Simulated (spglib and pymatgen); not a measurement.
The cell below is in an arbitrary setting: basis, origin, orientation and order of atoms are not standard.

```
TbVO3
1.0
    5.67600     0.00000    -5.27540
    0.00000     0.00000    -5.27540
   -5.67600     7.56296    -5.27540
O Tb V
12 4 4
Cartesian
  1.21029   5.74989 -11.48180
  0.54189   6.59059 -14.11950
 -1.62771   2.80911  -6.77921
  2.05834   4.27950  -8.40028
  3.37989   1.96841  -9.41691
 -0.77966   4.27950  -9.86072
 -2.29611   6.59059  -9.41691
  2.53184   0.49802  -7.22302
  0.54189   1.96841  -3.56870
 -1.62771   5.74989  -6.77921
 -0.30616   0.49802  -0.48718
  1.21029   2.80911  -6.20640
  4.73793   0.49802  -7.91284
  1.89993   0.49802  -5.07277
 -2.98575   4.27950  -5.27514
 -0.14775   4.27950  -7.71047
 -0.54291   6.17024 -10.44935
 -3.38091   6.17024  -7.81165
 -0.54291   2.38876  -5.17395
  2.29509   2.38876  -7.81165
```

**Question.** What is the symmetry of this crystal? Give space group, standard cell and sites.

**Answer.** Orthorhombic, point group mmm, Pearson symbol oP20; the primitive cell holds 20 atoms. Sites, in one of the equivalent choices of origin:

Space group Pnma (No. 62); a = 5.6760 Å, b = 7.5630 Å, c = 5.2754 Å, α = β = γ = 90.00°

```tsv
atom	site	symmetry	x	y	z
Tb	4c	.m.	0.4304	0.2500	0.4808
V	4b	-1	0.0000	0.0000	0.5000
O	8d	1	0.1911	0.0556	0.1957
O	4c	.m.	0.0417	0.2500	0.6116
```

Structure: Materials Project mp-554811, relaxed with DFT. Analysis: spglib and pymatgen, 0.01 Å.
